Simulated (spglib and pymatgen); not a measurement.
Simulated powder pattern, Co Kα, λ = 1.79026 Å (kinematic, ideal powder, no thermal factors, no anomalous dispersion; the 14 strongest lines at most, above 1 %, up to 2θ = 90°):

```json
[
 {"2θ (°)": "28.79", "I/Imax (%)": "19"},
 {"2θ (°)": "35.31", "I/Imax (%)": "3.0"},
 {"2θ (°)": "39.73", "I/Imax (%)": "100"},
 {"2θ (°)": "51.01", "I/Imax (%)": "45"},
 {"2θ (°)": "55.19", "I/Imax (%)": "7.9"},
 {"2θ (°)": "56.78", "I/Imax (%)": "4.1"},
 {"2θ (°)": "59.63", "I/Imax (%)": "2.8"},
 {"2θ (°)": "63.43", "I/Imax (%)": "7.9"},
 {"2θ (°)": "66.53", "I/Imax (%)": "23"},
 {"2θ (°)": "78.46", "I/Imax (%)": "18"},
 {"2θ (°)": "82.25", "I/Imax (%)": "2.5"},
 {"2θ (°)": "85.62", "I/Imax (%)": "3.7"},
 {"2θ (°)": "86.27", "I/Imax (%)": "2.5"},
 {"2θ (°)": "88.42", "I/Imax (%)": "23"}
]
```

Task: To which candidate does the pattern belong?
A) TmZnGe, P6₃/mmc (No. 194), a = b = 4.1579 Å, c = 15.4586 Å, α = β = 90.00°, γ = 120.00°
B) TmZnRh, Pnma (No. 62), a = 6.8183 Å, b = 3.9656 Å, c = 8.0052 Å, α = β = γ = 90.00°
C) TmZnPd, Pnma (No. 62), a = 7.0363 Å, b = 4.0316 Å, c = 8.2104 Å, α = β = γ = 90.00°
D) ZnGeO3, R-3, hexagonal axes (No. 148), a = b = 5.0454 Å, c = 14.0826 Å, α = β = 90.00°, γ = 120.00°

Result: A, TmZnGe, P6₃/mmc (No. 194), a = b = 4.1579 Å, c = 15.4586 Å, α = β = 90.00°, γ = 120.00°

Other candidates: ZnGeO3, DFT-relaxed, Materials Project mp-8285; TmZnRh, DFT-relaxed, Materials Project mp-1207955; TmZnPd, DFT-relaxed, Materials Project mp-1103059.

Coordinates from mp-1207947 of the Materials Project (computed, not measured). (spglib and pymatgen; tolerance 0.01 Å.)
